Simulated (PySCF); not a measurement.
Be(H)(NMe2) (C2H7BeN), SMILES C[N](C)[BeH]. Atoms are numbered in the order given.

```xyz
11

Be     0.0000     0.0000    -1.7394
H      0.0000     0.0000    -3.0678
N      0.0000     0.0000    -0.2308
C      1.2086     0.0000     0.5714
C     -1.2086     0.0000     0.5714
H      1.2667     0.8912     1.2285
H      1.2667    -0.8912     1.2285
H      2.1085     0.0000    -0.0652
H     -1.2667    -0.8912     1.2285
H     -1.2667     0.8912     1.2285
H     -2.1085     0.0000    -0.0652
```
Charge 0, spin multiplicity 1.

Geometry: B3LYP-D3(BJ)/def2-SVP.

Method: M06-2X/def2-TZVPD in PySCF.

Mulliken values depend strongly on the basis, most of all with diffuse functions as here. ESP charges are fitted to the potential on shells at 1.4 to 2.0 van der Waals radii. Atomic charges (e):

```csv
atom,IAO,meta-Löwdin,Mulliken,ESP fit
Be1,1.33,1.13,-0.13,[?]
H2,-0.53,-0.46,-0.01,[?]
N3,-0.96,-0.81,0.23,-0.01
C4,-0.29,-0.23,-0.89,[?]
C5,-0.29,-0.23,-0.89,[?]
H6,0.12,0.09,0.29,0.21
H7,0.12,0.09,0.29,0.21
H8,0.13,0.10,0.26,0.21
H9,0.12,0.09,0.29,0.21
H10,0.12,0.09,0.29,0.21
H11,0.13,0.10,0.26,0.21
```

Q: What belongs in the gaps? (An estimate is asked for; the answer gives what the named calculation found.)

A: 
- Be1, ESP fit: 0.45
- H2, ESP fit: -0.27
- C4, ESP fit: -0.72
- C5, ESP fit: -0.72
